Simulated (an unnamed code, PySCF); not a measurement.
This singlet lies 1.65 eV below the relaxed triplet at the level frozen-core CCSD(T)/cc-pVTZ // B3LYP-D3(BJ)/def2-TZVP (unnamed code).

B3LYP has the VWN-RPA correlation part, as in Gaussian. 

Calculation: B3LYP-D3(BJ)/def2-TZVP (PySCF).

```python
import json, numpy as np
from pyscf import gto, dft
from fastk import lowrank_exchange
atoms = """
C     -0.910060     0.148335    -0.316188
Ge     0.142750    -1.569852    -0.281577
S      2.200355    -0.653144    -0.141982
H     -1.979818    -0.054611    -0.376241
H     -0.708405     0.729020     0.587146
H     -0.613587     0.748700    -1.179769
H      1.868759     0.651549    -0.139408
"""
def scf(charge, spin, dm0=None):
    mol = gto.M(atom=atoms, basis='def2-tzvp', ecp={}, charge=charge, spin=spin, verbose=4, max_memory=1680)
    mf = dft.KS(mol, xc='b3lyp').density_fit(auxbasis="def2-universal-jkfit")
    mf.disp = 'd3bj'
    mf.grids.level = 3
    mf.conv_tol = 1e-8
    mf.max_cycle = 60
    mf.kernel(dm0)
    if not mf.converged:
        mf = mf.newton().run(mf.mo_coeff, mf.mo_occ).undo_soscf()
    return mf
mf = scf(0, 0)
lowrank_exchange(mf)  # same exchange matrices as the stock routine, built faster for response steps
e, occ = np.ravel(mf.mo_energy), np.ravel(mf.mo_occ)
ev = 27.211386245988
occupied, empty = np.sort(e[occ > 0]) * ev, np.sort(e[occ == 0]) * ev
print("highest occupied levels (eV):", np.round(occupied[-6:], 3))
print("lowest empty levels (eV):", np.round(empty[:6], 3))
res = dict(converged=bool(mf.converged), energy=mf.e_tot, dispersion=float(mf.get_dispersion()) if mf.do_disp() else 0.0, nlc=bool(mf.do_nlc()), nao=mf.mol.nao, cycles=mf.cycles,
           occupied=occupied[-8:].tolist(), empty=empty[:8].tolist(), dipole=mf.dip_moment().tolist(), s2=float(mf.spin_square()[0]),
           mulliken=mf.mulliken_pop(verbose=3)[1].tolist(), meta_lowdin=mf.mulliken_meta(verbose=3)[1].tolist())
mf.grids = dft.gen_grid.Grids(mf.mol).set(level=1).build()  # coarser grid for the response steps
res["stable_to_uks"] = bool(mf.stability(internal=False, external=True, return_status=True)[3])
json.dump(res, open("result.json", "w"))
```

Output (fastk is a local helper that only speeds up exchange builds; the second block of atomic charges is the meta-Löwdin one):

```
nuclear repulsion = 236.464481033777
number of shells = 56
number of NR pGTOs = 241
number of NR cGTOs = 140
basis = def2-tzvp
ecp = {}

******** <class 'pyscf.df.df_jk.DFRKS'> ********
method = DFRKS
initial guess = minao
damping factor = 0
level_shift factor = 0
DIIS = <class 'pyscf.scf.diis.CDIIS'>
diis_start_cycle = 1
diis_space = 8
diis_damp = 0
SCF conv_tol = 1e-08
SCF conv_tol_grad = None
SCF max_cycles = 60
direct_scf = False
XC library pyscf.dft.libxc version 7.1.2
    S. Lehtola, C. Steigemann, M. J. T. Oliveira, and M. A. L. Marques,  SoftwareX 7, 1–5 (2018)
XC functionals = b3lyp
    P. J. Stephens, F. J. Devlin, C. F. Chabalowski, and M. J. Frisch,  J. Phys. Chem. 98, 11623 (1994)
radial grids:
    Treutler-Ahlrichs [JCP 102, 346 (1995); DOI:10.1063/1.469408] (M4) radial grids

becke partition: Becke, JCP 88, 2547 (1988); DOI:10.1063/1.454033
grids dens level: 3
symmetrized grids: False
small_rho_cutoff = 0
Initial guess from minao.
tot grids = 92872
******** <class 'pyscf.df.df.DF'> ********
auxbasis = def2-universal-jkfit
Calc dispersion correction with DFTD3.
Parameters: xc=b3lyp, version=d3bj, atm=False
init E= -2515.15777440538
  HOMO = -0.242493876317376  LUMO = -0.106444203115753  gap/eV = 3.70210
cycle= 1 E= -2515.74252954207  delta_E= -0.585  |g|= 0.793  |ddm|= 2.05
  HOMO = -0.228335147070351  LUMO = -0.109390882994948  gap/eV = 3.23664
cycle= 2 E= -2515.60636862671  delta_E= 0.136  |g|= 1.14  |ddm|= 1.25
  HOMO = -0.228633486873605  LUMO = -0.0827907465155775  gap/eV = 3.96858
cycle= 3 E= -2515.82470583888  delta_E= -0.218  |g|= 0.129  |ddm|= 0.877
  HOMO = -0.243429668758647  LUMO = -0.0938154829693865  gap/eV = 4.07121
cycle= 4 E= -2515.83017027412  delta_E= -0.00546  |g|= 0.0428  |ddm|= 0.187
  HOMO = -0.24213978154847  LUMO = -0.0929460994696996  gap/eV = 4.05977
cycle= 5 E= -2515.83069369126  delta_E= -0.000523  |g|= 0.0164  |ddm|= 0.0486
  HOMO = -0.242108075154892  LUMO = -0.0923615804159326  gap/eV = 4.07481
cycle= 6 E= -2515.83077095897  delta_E= -7.73e-05  |g|= 0.00232  |ddm|= 0.0145
  HOMO = -0.241833757245885  LUMO = -0.0921513439688191  gap/eV = 4.07307
cycle= 7 E= -2515.83077218594  delta_E= -1.23e-06  |g|= 0.00033  |ddm|= 0.00216
  HOMO = -0.241876937916157  LUMO = -0.0921866045228263  gap/eV = 4.07328
cycle= 8 E= -2515.83077222503  delta_E= -3.91e-08  |g|= 9.74e-05  |ddm|= 0.000636
  HOMO = -0.241881598542001  LUMO = -0.0921910361927161  gap/eV = 4.07329
cycle= 9 E= -2515.83077222781  delta_E= -2.78e-09  |g|= 2.39e-05  |ddm|= 0.000111
  HOMO = -0.241877557191962  LUMO = -0.0921873465565817  gap/eV = 4.07328
Extra cycle  E= -2515.83077222783  delta_E= -2.18e-11  |g|= 2.57e-05  |ddm|= 5.76e-05
converged SCF energy = -2515.83077222783
highest occupied levels (eV): [-11.304 -11.238 -10.777  -8.042  -7.471  -6.582]
lowest empty levels (eV): [-2.509  0.131  0.396  0.853  2.764  2.839]
Calc dispersion correction with DFTD3.
Parameters: xc=b3lyp, version=d3bj, atm=False
Dipole moment(X, Y, Z, Debye): -1.47108,  0.85538, -0.07444
 ** Mulliken atomic charges  **
charge of    0C =     -0.53132
charge of    1Ge =      0.33365
charge of    2S =     -0.33712
charge of    3H =      0.12896
charge of    4H =      0.13350
charge of    5H =      0.13365
charge of    6H =      0.13867
 ** Mulliken atomic charges  **
charge of    0C =     -0.54798
charge of    1Ge =      0.34004
charge of    2S =     -0.24473
charge of    3H =      0.11870
charge of    4H =      0.12237
charge of    5H =      0.12257
charge of    6H =      0.08903
tot grids = 28800
rhf_real2complex: lowest eigs of H = [0.09787335 0.14195259 0.15581448]
<class 'pyscf.df.df_jk.DFRKS'> wavefunction is stable in the real -> complex stability analysis
rhf_external: lowest eigs of H = [0.05848795 0.10542707 0.13826407]
<class 'pyscf.df.df_jk.DFRKS'> wavefunction is stable in the RHF/RKS -> UHF/UKS stability analysis
```

Cost: very roughly 40 core-seconds.
